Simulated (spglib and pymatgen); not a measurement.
**Y₂BeAlBO₇ in P2₁**

```cif
data_Al2B2Be2O14Y4
_chemical_formula_sum 'Y4 Be2 Al2 B2 O14'
_space_group_name_H-M_alt 'P21'
_space_group_IT_number 4
_space_group_name_Hall 'P 2yb'
_cell_length_a 4.75490
_cell_length_b 7.37885
_cell_length_c 7.38607
_cell_angle_alpha 90.000
_cell_angle_beta 90.261
_cell_angle_gamma 90.000
loop_
_space_group_symop_operation_xyz
  'x, y, z'
  '-x, y+1/2, -z'
loop_
_atom_site_label
_atom_site_type_symbol
_atom_site_symmetry_multiplicity
_atom_site_Wyckoff_symbol
_atom_site_fract_x
_atom_site_fract_y
_atom_site_fract_z
_atom_site_occupancy
Y1 Y 2 a 0.50840 0.16240 0.42250 1
Y2 Y 2 a 0.50620 0.83520 0.09570 1
Be1 Be 2 a 0.05500 0.86450 0.38580 1
Al1 Al 2 a 0.99970 0.49800 0.24770 1
B1 B 2 a 0.06430 0.13620 0.11380 1
O1 O 2 a 0.20740 0.08150 0.93560 1
O2 O 2 a 0.78040 0.42290 0.42180 1
O3 O 2 a 0.22170 0.67290 0.32080 1
O4 O 2 a 0.20460 0.31580 0.16240 1
O5 O 2 a 0.27900 0.36000 0.61380 1
O6 O 2 a 0.75850 0.14150 0.10480 1
O7 O 2 a 0.18030 0.00900 0.24490 1
```

Question: Decompose the zone-centre vibrations into irreducible representations and say which are IR or Raman active.

Answer: Point group 2, 24 atoms in the primitive cell, 72 modes. Γ = 36A + 36B. Acoustic: A + 2B. IR active: 35A + 34B. Raman active: 35A + 34B. Silent: none. (Labels as in phonopy's character tables, standard setting.)

The structure is the DFT-relaxed one (GGA, GGA+U or r2SCAN) of Materials Project entry mp-1216100. Analysis: spglib and pymatgen, 0.01 Å.
